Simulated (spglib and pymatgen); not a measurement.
Space group R-3c, hexagonal axes (No. 167); a = 8.816 Å, b = 8.816 Å, c = 22.062 Å, α = 90.00°, β = 90.00°, γ = 120.00°

```
atom  site  symmetry       x       y       z
----  ----  --------  ------  ------  ------
Nb     12c        3.  0.0000  0.0000  0.1410
P      18e        .2  0.2842  0.2842  0.7500
O      36f         1  0.2013  0.1720  0.0904
O      36f         1  0.0251  0.1985  0.1938
```

Primitive lattice vectors (Å):
```
 4.4082   2.5451   7.3541
-4.4082   2.5451   7.3541
 0.0000  -5.0901   7.3541
```

Problem. Give the reciprocal lattice vectors (with 2π) and the volume of the Brillouin zone.

Solution. rows in 1/Å:
```
 0.7127   0.4115   0.2848
-0.7127   0.4115   0.2848
 0.0000  -0.8229   0.2848
```

Zone volume 0.5011 Å⁻³.

Problem. How many irreducible k-points remain of a Γ-centred 6×6×6 mesh, with time reversal?

Solution. 32 of 216.

Coordinates from mp-17242 of the Materials Project (computed, not measured). Worked out with spglib and pymatgen to 0.01 Å.
